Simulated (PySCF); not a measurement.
PySCF input (M06-2X/def2-TZVPD):

```python
from pyscf import gto, scf, dft

mol = gto.M(
    atom='''
    Na   -2.23456934   -0.77125233    0.02929713
    Na    2.23433441   -0.77220909   -0.02077203
    Na    0.00023493    1.54346142   -0.00852510
    ''',
    basis='def2-tzvpd',
    charge=-1,
    spin=0,
    verbose=4,
)

mf = dft.RKS(mol, xc='m062x').density_fit(auxbasis='def2-universal-jkfit')
mf.grids.level = 4
mf.conv_tol = 1e-9
mf.max_cycle = 100
mf.max_memory = 1500
mf.kernel()
if not mf.converged:
    mf = mf.newton()
    mf.kernel(mf.make_rdm1())
mf.analyze()
```

Output:

```
PySCF version 2.14.0

[INPUT] verbose = 4
[INPUT] num. atoms = 3
[INPUT] num. electrons = 34
[INPUT] charge = -1
[INPUT] spin (= nelec alpha-beta = 2S) = 0
[INPUT] symmetry False subgroup None
[INPUT] Mole.unit = angstrom
[INPUT] Symbol           X                Y                Z      unit          X                Y                Z       unit  Magmom
[INPUT]  1 Na    -2.234569340000  -0.771252330000   0.029297130000 AA   -4.222724058950  -1.457455676633   0.055363551936 Bohr   0.0
[INPUT]  2 Na     2.234334410000  -0.772209090000  -0.020772030000 AA    4.222280105592  -1.459263691000  -0.039253447751 Bohr   0.0
[INPUT]  3 Na     0.000234930000   1.543461420000  -0.008525100000 AA    0.000443953358   2.916719367632  -0.016110104185 Bohr   0.0

nuclear repulsion = 54.1258197207081
number of shells = 39
number of NR pGTOs = 168
number of NR cGTOs = 105
basis = def2-tzvpd
ecp = {}

******** <class 'pyscf.df.df_jk.DFRKS'> ********
method = DFRKS
initial guess = minao
damping factor = 0
level_shift factor = 0
DIIS = <class 'pyscf.scf.diis.CDIIS'>
diis_start_cycle = 1
diis_space = 8
diis_damp = 0
SCF conv_tol = 1e-09
SCF conv_tol_grad = None
SCF max_cycles = 100
direct_scf = False
XC library pyscf.dft.libxc version 7.1.2
    S. Lehtola, C. Steigemann, M. J. T. Oliveira, and M. A. L. Marques,  SoftwareX 7, 1–5 (2018)
XC functionals = m062x
    Y. Zhao and D. G. Truhlar,  Theor. Chem. Acc. 120, 215 (2008)
    Y. Zhao and D. G. Truhlar,  Theor. Chem. Acc. 120, 215 (2008)
radial grids:
    Treutler-Ahlrichs [JCP 102, 346 (1995); DOI:10.1063/1.469408] (M4) radial grids

becke partition: Becke, JCP 88, 2547 (1988); DOI:10.1063/1.454033
pruning grids: <function nwchem_prune>
grids dens level: 4
symmetrized grids: False
atomic radii adjust function: <function treutler_atomic_radii_adjust>
small_rho_cutoff = 0
Set gradient conv threshold to 3.16228e-05
Initial guess from minao.
tot grids = 82152
******** <class 'pyscf.df.df.DF'> ********
auxbasis = def2-universal-jkfit
init E= -486.753848009435
  HOMO = -0.0930732005065691  LUMO = -0.0614288010584207  gap/eV = 0.86109
cycle= 1 E= -486.790956174954  delta_E= -0.0371  |g|= 0.133  |ddm|= 1.25
  HOMO = 0.0201240465498254  LUMO = 0.066114771528051  gap/eV = 1.25147
cycle= 2 E= -486.803527996689  delta_E= -0.0126  |g|= 0.0758  |ddm|= 0.835
  HOMO = 0.00289985914665358  LUMO = 0.0604706599976375  gap/eV = 1.56658
cycle= 3 E= -486.805794208987  delta_E= -0.00227  |g|= 0.00788  |ddm|= 0.124
  HOMO = -0.00119132732804594  LUMO = 0.0590363716067905  gap/eV = 1.63888
cycle= 4 E= -486.805868837745  delta_E= -7.46e-05  |g|= 0.00293  |ddm|= 0.054
  HOMO = -0.00262705668109309  LUMO = 0.057983895714985  gap/eV = 1.64931
cycle= 5 E= -486.805888208662  delta_E= -1.94e-05  |g|= 0.00156  |ddm|= 0.039
  HOMO = -0.00286360993034407  LUMO = 0.0577612495440816  gap/eV = 1.64969
cycle= 6 E= -486.805893676295  delta_E= -5.47e-06  |g|= 0.000534  |ddm|= 0.026
  HOMO = -0.00297376203804145  LUMO = 0.0576118055646386  gap/eV = 1.64862
cycle= 7 E= -486.805895383128  delta_E= -1.71e-06  |g|= 0.000225  |ddm|= 0.0216
  HOMO = -0.00306772238189978  LUMO = 0.0575351455258613  gap/eV = 1.64909
cycle= 8 E= -486.805895631948  delta_E= -2.49e-07  |g|= 7.39e-05  |ddm|= 0.00922
  HOMO = -0.00308656649184691  LUMO = 0.0575156169515401  gap/eV = 1.64907
cycle= 9 E= -486.805895663393  delta_E= -3.14e-08  |g|= 1.76e-05  |ddm|= 0.00429
  HOMO = -0.00309277155090726  LUMO = 0.0575107945391711  gap/eV = 1.64911
cycle= 10 E= -486.805895664804  delta_E= -1.41e-09  |g|= 4.6e-06  |ddm|= 0.000983
  HOMO = -0.00309305958073036  LUMO = 0.0575100398335016  gap/eV = 1.64909
cycle= 11 E= -486.805895664878  delta_E= -7.37e-11  |g|= 1.83e-06  |ddm|= 0.000171
  HOMO = -0.00309299343498193  LUMO = 0.0575100986497885  gap/eV = 1.64909
Extra cycle  E= -486.805895664888  delta_E= -1.06e-11  |g|= 1.02e-06  |ddm|= 4.77e-05
converged SCF energy = -486.805895664888
**** SCF Summaries ****
Total Energy =                        -486.805895664888396
Nuclear Repulsion Energy =              54.125819720708073
One-electron Energy =                 -796.192951401436517
Two-electron Energy =                  255.261236015840041
Two-electron Coulomb Energy =          298.534907754320784
DFT Exchange-Correlation Energy =      -43.273671738480758
HOMO-LUMO gap [eV] =                     1.649094132724295
**** MO energy ****
MO #1   energy= -39.0450241792397  occ= 2
MO #2   energy= -39.0202930481233  occ= 2
MO #3   energy= -39.0202879908545  occ= 2
MO #4   energy= -2.29566892800902  occ= 2
MO #5   energy= -2.26966222742821  occ= 2
MO #6   energy= -2.26965067131772  occ= 2
MO #7   energy= -1.17367197821021  occ= 2
MO #8   energy= -1.1734063030304   occ= 2
MO #9   energy= -1.17299487830322  occ= 2
MO #10  energy= -1.14706494133192  occ= 2
MO #11  energy= -1.14705031542464  occ= 2
MO #12  energy= -1.14686890068832  occ= 2
MO #13  energy= -1.14686684788548  occ= 2
MO #14  energy= -1.14686628249964  occ= 2
MO #15  energy= -1.14686062925451  occ= 2
MO #16  energy= -0.055829903871941 occ= 2
MO #17  energy= -0.00309299343498193 occ= 2
MO #18  energy= 0.0575100986497885 occ= 0
MO #19  energy= 0.0727218935102164 occ= 0
MO #20  energy= 0.073102009408491  occ= 0
MO #21  energy= 0.0806328691078217 occ= 0
MO #22  energy= 0.0821808788716719 occ= 0
MO #23  energy= 0.0827254765833171 occ= 0
MO #24  energy= 0.0873848437980636 occ= 0
MO #25  energy= 0.087915509696565  occ= 0
MO #26  energy= 0.0882834955391924 occ= 0
MO #27  energy= 0.0975059128585567 occ= 0
MO #28  energy= 0.110116971619142  occ= 0
MO #29  energy= 0.11561324854892   occ= 0
MO #30  energy= 0.128470676946551  occ= 0
MO #31  energy= 0.132690332388831  occ= 0
MO #32  energy= 0.140565818456222  occ= 0
MO #33  energy= 0.148770363884422  occ= 0
MO #34  energy= 0.152740790364835  occ= 0
MO #35  energy= 0.160871192247058  occ= 0
MO #36  energy= 0.163064343974935  occ= 0
MO #37  energy= 0.17490454093024   occ= 0
MO #38  energy= 0.184111646000064  occ= 0
MO #39  energy= 0.196755439091846  occ= 0
MO #40  energy= 0.247997676401314  occ= 0
MO #41  energy= 0.260378970273388  occ= 0
MO #42  energy= 0.265351451842539  occ= 0
MO #43  energy= 0.278354004744138  occ= 0
MO #44  energy= 0.282100544978667  occ= 0
MO #45  energy= 0.290115033116837  occ= 0
MO #46  energy= 0.302952648344199  occ= 0
MO #47  energy= 0.304054921819817  occ= 0
MO #48  energy= 0.310938941956249  occ= 0
MO #49  energy= 0.31212087824024   occ= 0
MO #50  energy= 0.319494226013634  occ= 0
MO #51  energy= 0.326181843215705  occ= 0
MO #52  energy= 0.329178627779898  occ= 0
MO #53  energy= 0.335317398326476  occ= 0
MO #54  energy= 0.337814241310858  occ= 0
MO #55  energy= 0.352900159595066  occ= 0
MO #56  energy= 0.373694742105021  occ= 0
MO #57  energy= 0.388675749092755  occ= 0
MO #58  energy= 0.405129069501927  occ= 0
MO #59  energy= 0.420992588580168  occ= 0
MO #60  energy= 0.424989132790659  occ= 0
MO #61  energy= 0.429251305091887  occ= 0
MO #62  energy= 0.547557961504164  occ= 0
MO #63  energy= 0.561198335366845  occ= 0
MO #64  energy= 1.18252810161066   occ= 0
MO #65  energy= 1.1876645948162    occ= 0
MO #66  energy= 1.19357764367256   occ= 0
MO #67  energy= 1.20303901943611   occ= 0
MO #68  energy= 1.20359884960478   occ= 0
MO #69  energy= 1.20493520669966   occ= 0
MO #70  energy= 1.20555525196607   occ= 0
MO #71  energy= 1.20574205503691   occ= 0
MO #72  energy= 1.206738509007     occ= 0
MO #73  energy= 1.21130215585307   occ= 0
MO #74  energy= 1.22258712964604   occ= 0
MO #75  energy= 1.22431289041029   occ= 0
MO #76  energy= 1.23718237172072   occ= 0
MO #77  energy= 1.24795001293646   occ= 0
MO #78  energy= 1.25758518955427   occ= 0
MO #79  energy= 1.3907648971857    occ= 0
MO #80  energy= 1.40050360484525   occ= 0
MO #81  energy= 1.41283758895905   occ= 0
MO #82  energy= 1.41954616899726   occ= 0
MO #83  energy= 1.42871112211837   occ= 0
MO #84  energy= 1.46463883916209   occ= 0
MO #85  energy= 1.47017784964766   occ= 0
MO #86  energy= 1.49211351807499   occ= 0
MO #87  energy= 1.5168107695652    occ= 0
MO #88  energy= 3.65771320308452   occ= 0
MO #89  energy= 3.88383065183334   occ= 0
MO #90  energy= 4.0416452582762    occ= 0
MO #91  energy= 5.92295731782347   occ= 0
MO #92  energy= 5.92567746738002   occ= 0
MO #93  energy= 5.92652079713257   occ= 0
MO #94  energy= 5.93105326206665   occ= 0
MO #95  energy= 5.93495758228001   occ= 0
MO #96  energy= 5.93659557094385   occ= 0
MO #97  energy= 5.94304296087998   occ= 0
MO #98  energy= 5.94377576170026   occ= 0
MO #99  energy= 5.94386580720364   occ= 0
MO #100 energy= 5.94809072559972   occ= 0
MO #101 energy= 5.94826049415624   occ= 0
MO #102 energy= 5.95263642431208   occ= 0
MO #103 energy= 5.96268202956409   occ= 0
MO #104 energy= 5.96642220603645   occ= 0
MO #105 energy= 5.97958851855756   occ= 0
 ** Mulliken pop on meta-lowdin orthogonal AOs  **
 ** Mulliken pop  **
pop of  0 Na 1s           1.99999
pop of  0 Na 2s           1.99978
pop of  0 Na 3s           1.47179
pop of  0 Na 4s           0.00370
pop of  0 Na 5s           0.01388
pop of  0 Na 2px          1.99973
pop of  0 Na 2py          1.99972
pop of  0 Na 2pz          1.99974
pop of  0 Na 3px          0.00686
pop of  0 Na 3py          0.00325
pop of  0 Na 3pz          0.00008
pop of  0 Na 4px          0.00411
pop of  0 Na 4py          0.00036
pop of  0 Na 4pz          0.00004
pop of  0 Na 5px          0.00638
pop of  0 Na 5py          0.00148
pop of  0 Na 5pz          0.00012
pop of  0 Na 6px          0.01262
pop of  0 Na 6py          0.00054
pop of  0 Na 6pz          0.00002
pop of  0 Na 3dxy         0.00116
pop of  0 Na 3dyz         0.00000
pop of  0 Na 3dz^2        0.00087
pop of  0 Na 3dxz         0.00000
pop of  0 Na 3dx2-y2      0.00034
pop of  0 Na 4dxy         0.00003
pop of  0 Na 4dyz         0.00000
pop of  0 Na 4dz^2        0.00001
pop of  0 Na 4dxz         0.00000
pop of  0 Na 4dx2-y2      0.00001
pop of  0 Na 5dxy         0.00002
pop of  0 Na 5dyz         0.00000
pop of  0 Na 5dz^2        0.00008
pop of  0 Na 5dxz         0.00000
pop of  0 Na 5dx2-y2      0.00002
pop of  1 Na 1s           1.99999
pop of  1 Na 2s           1.99978
pop of  1 Na 3s           1.47179
pop of  1 Na 4s           0.00370
pop of  1 Na 5s           0.01388
pop of  1 Na 2px          1.99973
pop of  1 Na 2py          1.99972
pop of  1 Na 2pz          1.99974
pop of  1 Na 3px          0.00686
pop of  1 Na 3py          0.00325
pop of  1 Na 3pz          0.00008
pop of  1 Na 4px          0.00411
pop of  1 Na 4py          0.00036
pop of  1 Na 4pz          0.00004
pop of  1 Na 5px          0.00638
pop of  1 Na 5py          0.00148
pop of  1 Na 5pz          0.00011
pop of  1 Na 6px          0.01261
pop of  1 Na 6py          0.00054
pop of  1 Na 6pz          0.00002
pop of  1 Na 3dxy         0.00116
pop of  1 Na 3dyz         0.00000
pop of  1 Na 3dz^2        0.00087
pop of  1 Na 3dxz         0.00000
pop of  1 Na 3dx2-y2      0.00034
pop of  1 Na 4dxy         0.00003
pop of  1 Na 4dyz         0.00000
pop of  1 Na 4dz^2        0.00001
pop of  1 Na 4dxz         0.00000
pop of  1 Na 4dx2-y2      0.00001
pop of  1 Na 5dxy         0.00002
pop of  1 Na 5dyz         0.00000
pop of  1 Na 5dz^2        0.00008
pop of  1 Na 5dxz         0.00000
pop of  1 Na 5dx2-y2      0.00002
pop of  2 Na 1s           1.99999
pop of  2 Na 2s           1.99973
pop of  2 Na 3s           0.88651
pop of  2 Na 4s           0.00022
pop of  2 Na 5s           0.00008
pop of  2 Na 2px          1.99980
pop of  2 Na 2py          1.99977
pop of  2 Na 2pz          1.99980
pop of  2 Na 3px          0.03798
pop of  2 Na 3py          0.00104
pop of  2 Na 3pz          0.00006
pop of  2 Na 4px          0.00123
pop of  2 Na 4py          0.00046
pop of  2 Na 4pz          0.00003
pop of  2 Na 5px          0.00145
pop of  2 Na 5py          0.00173
pop of  2 Na 5pz          0.00009
pop of  2 Na 6px          0.00873
pop of  2 Na 6py          0.00021
pop of  2 Na 6pz          0.00002
pop of  2 Na 3dxy         0.00614
pop of  2 Na 3dyz         0.00000
pop of  2 Na 3dz^2        0.00030
pop of  2 Na 3dxz         0.00000
pop of  2 Na 3dx2-y2      0.00006
pop of  2 Na 4dxy         0.00000
pop of  2 Na 4dyz         0.00000
pop of  2 Na 4dz^2        0.00001
pop of  2 Na 4dxz         0.00000
pop of  2 Na 4dx2-y2      0.00000
pop of  2 Na 5dxy         0.00109
pop of  2 Na 5dyz         0.00000
pop of  2 Na 5dz^2        0.00000
pop of  2 Na 5dxz         0.00000
pop of  2 Na 5dx2-y2      0.00001
 ** Mulliken atomic charges  **
charge of    0Na =     -0.52672
charge of    1Na =     -0.52672
charge of    2Na =      0.05344

WARN: System has nonzero charge -1; the dipole moment is origin-dependent.
Location of origin: [0. 0. 0.]

Dipole moment(X, Y, Z, Debye):  0.00028,  1.80519, -0.01008
```

This state (charge -1, singlet) is run at the relaxed geometry of the species with charge 0 and multiplicity 2.
